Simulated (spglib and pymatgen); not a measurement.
# V2NiS4: a form to analyse

This cell was written in a non-standard basis with a shifted origin.

```xyz
7
Lattice="-3.5083 -1.6163 -5.2525 6.0703 1.6163 0.0000 6.0703 -1.6163 0.0000" Properties=species:S:1:pos:R:3 pbc="T T T"
Ni     2.4036    -1.1547    -4.5928
S      2.5715    -1.1547    -2.2412
S      5.7439     0.4616    -1.6919
S      6.7578    -1.1547    -4.4954
S     -1.9506    -1.1547    -4.6902
V      3.5729     0.4616    -0.9715
V      4.7425    -1.1547    -2.9616
```

Question: Determine the space group and list the independent atoms.

Answer: Monoclinic, point group 2/m, Pearson symbol mS14; the primitive cell holds 7 atoms. Sites, in one of the equivalent choices of origin:

Space group C2/m (No. 12); a = 12.141 Å, b = 3.233 Å, c = 5.844 Å, α = 90.00°, β = 116.00°, γ = 90.00°

```json
[
 {"atom": "V", "site": "4i", "symmetry": "m", "x": "0.2582", "y": "0.0000", "z": "0.3105"},
 {"atom": "Ni", "site": "2a", "symmetry": "2/m", "x": "0.0000", "y": "0.0000", "z": "0.0000"},
 {"atom": "S", "site": "4i", "symmetry": "m", "x": "0.1083", "y": "0.0000", "z": "0.4477"},
 {"atom": "S", "site": "4i", "symmetry": "m", "x": "0.3626", "y": "0.0000", "z": "0.0185"}
]
```

Structure: Materials Project mp-4909, relaxed with DFT. Analysis: spglib and pymatgen, 0.01 Å.
